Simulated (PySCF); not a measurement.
Zn(SMe)(SiH3) (CH6SSiZn), SMILES [S]([Zn][SiH3])C. Atoms are numbered in the order given.

```xyz
10

Zn     0.2779     0.1104     0.1364
S     -0.1887    -0.5405    -1.8915
C     -1.9589    -0.9519    -1.6690
H     -2.1090    -1.7579    -0.9356
H     -2.3359    -1.3050    -2.6395
H     -2.5552    -0.0758    -1.3743
Si     0.7699     0.8061     2.3290
H      0.1746    -0.1177     3.3444
H      0.2369     2.1753     2.6100
H      2.2450     0.8439     2.5750
```

Geometry: ωB97X-D3(BJ)/def2-SVP. The structure was generated by enumeration; whether it is a known compound was not checked. Other conformers were not sampled.

Two levels are set side by side: PBE/pcSseg-1 (PySCF) and PBE0/pcSseg-1 (PySCF). GIAO shifts against H2S (³³S), TMS (²⁹Si), TMS (¹H), TMS (¹³C) at the same level; non-relativistic, no solvent, atoms listed together averaged. Differences are taken from unrounded values.

```tsv
quantity	PBE0	PBE	PBE minus PBE0
δ(³³S) of S2 (ppm)	69.5	122.1	52.6
δ(¹³C) of C3 (ppm)	10.7	11.7	1.0
δ(²⁹Si) of Si7 (ppm)	-136.3	-140.2	-3.9
δ(¹H) of H8, H9, H10 (ppm)	3.40	3.48	0.08
```

Rough cost on one machine, each run with all the roots and properties that it gave: PBE0 against PBE within a factor of 2.
